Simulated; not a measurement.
We look at the energy of one spin order of CrClO (Pmmn) over another. The value is E(A) − E(B), in meV per atom.

A: CrClO (Pmmn), 6 atoms in the cell; this is a cell whose start was taken from, or built on, an entry of a structure database, and that this text hasn't matched to a measured one; spin state with PBE: moments up on 1 and down on 1 atoms, net moment 0.0 μB a cell, k-point mesh 10×10×4 on the run's own vectors.
```yaml
crystal:
  lattice:
    - [3.18961, 0.00000, 0.00000]
    - [0.00000, 3.88008, 0.00000]
    - [0.00000, 0.00000, 7.71699]
  atoms:
    - { symbol: Cr, position: [0.00000, 0.00000, 0.10621] }
    - { symbol: Cr, position: [0.50000, 0.50000, 0.89379] }
    - { symbol: Cl, position: [0.00000, 0.50000, 0.67487] }
    - { symbol: Cl, position: [0.50000, 0.00000, 0.32513] }
    - { symbol: O, position: [0.50000, 0.00000, 0.94442] }
    - { symbol: O, position: [0.00000, 0.50000, 0.05558] }
```
Directions of the spins with PBE, in the order of the atoms (0 for none): + - 0 0 0 0.

B: CrClO (Pmmn), 6 atoms in the cell; this is a cell whose start was taken from, or built on, an entry of a structure database, and that this text hasn't matched to a measured one; spin state with PBE: parallel moments, net moment 6.0 μB a cell, k-point mesh 10×10×4 on the run's own vectors.
```
CELL_PARAMETERS angstrom
      3.18934     0.00000     0.00000
      0.00000     3.85752     0.00000
      0.00000     0.00000     7.79188
ATOMIC_POSITIONS crystal
  Cr 0.00000 0.00000 0.10910
  Cr 0.50000 0.50000 0.89090
  Cl 0.00000 0.50000 0.67410
  Cl 0.50000 0.00000 0.32590
  O  0.50000 0.00000 0.94695
  O  0.00000 0.50000 0.05305
```

All numbers come from an electronic-structure code, plane waves with PAW, the program's default PAW set, cutoff 420 eV, 500 eV for r2SCAN. The structures are at rest with PBE+D3(BJ); other levels are single points on them. HSE06 runs on coarser k-point meshes, mended by the PBE difference between the two meshes. Neutral cells; Fermi-Dirac smearing of at most 0.05 eV in the solids, energies taken to zero width. The lattices are those relaxed with PBE+D3(BJ), so at other levels the solids can be strained, which adds to the spread. A dispersion term (D3(BJ), or D4 for r2SCAN) was computed beside these levels and is taken off wherever the name lacks it. Static lattices, no vibrational contributions. The structures are the rest points that the relaxations reached, not proven lowest. No Hubbard U is applied. No search over spin orders was made beyond those shown.

### Question
Give the value at the level HSE06.

### Answer
0 meV/atom for A less B, too close to call.

### Question
List the value at the remaining levels and say how far they part.

### Answer
| Level | value (meV/atom) | less HSE06 |
|---|---|---|
| PBE | 0 | 0 |
| PBE+D3(BJ) | 0 | 0 |
| r2SCAN | 2 | 2 |

The levels shown span only 2 meV/atom, too little to tell them apart.
